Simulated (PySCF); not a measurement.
Gas-phase reaction: Ge(OH)₄ + GeO + 2 F₂ = 2 GeH₂F₂ + 5 O

Method: PySCF energies plus ideal-gas RRHO corrections (1 bar). † marks an energy on the PBE0/def2-TZVP geometry and frequencies; other levels use their own. MP2 freezes the core. 6-31G* has spherical d functions here. Open shells (unrestricted): O (multiplicity 3, electronic degeneracy 9); the rest are closed-shell singlets. Spin-orbit splitting is ignored; it lowers the true energy and changes the entropy of O. B3LYP is the form with VWN-RPA correlation. Ge: all electrons, no relativistic terms. Ge(OH)₄, GeH₂F₂: computed as isolated molecules; such fragments, hydroxides, amides, oligomers or adducts are transient or little studied in the gas. MP2 isn't extrapolated to the basis-set limit; its ΔH°(298 K) is 1038.3 kJ in def2-SVP and 1198.8 kJ in def2-TZVPP. The harmonic model lacks anharmonicity and excited electronic states, which grow with temperature; levels with a mode under 35 cm⁻¹ are left out. Internal rotation in Ge(OH)₄ is treated as a harmonic vibration of one conformer, which makes the entropy rough.

```
level               ΔE electronic, kJ  ΔH°(298 K), kJ  ΔS°(298 K), J/K  ΔG°(1800 K), kJ
------------------  -----------------  --------------  ---------------  ---------------
B3LYP/6-31G*                     1086            1038              383              326
B3LYP/def2-TZVP†                 1139            1088              383              375
HF/6-31G*                        -163            -217              387             -936
HF/def2-TZVP†                     -72            -122              383             -835
MP2/def2-SVP†                    1089            1038              383              325
MP2/def2-TZVPP†                  1249            1199              383              485
PBE0/def2-QZVP†                  1140            1090              383              376
r2SCAN/def2-TZVP†                1174            1123              383              410
LDA/def2-TZVP†                   1770            1720              383             1006
ωB97M-V/def2-TZVP†               1175            1125              383              411
ωB97X-V/def2-TZVP†               1149            1098              383              385
```
ΔH° is lowest at HF/6-31G* and highest at LDA/def2-TZVP†. No reference value is set beside these.
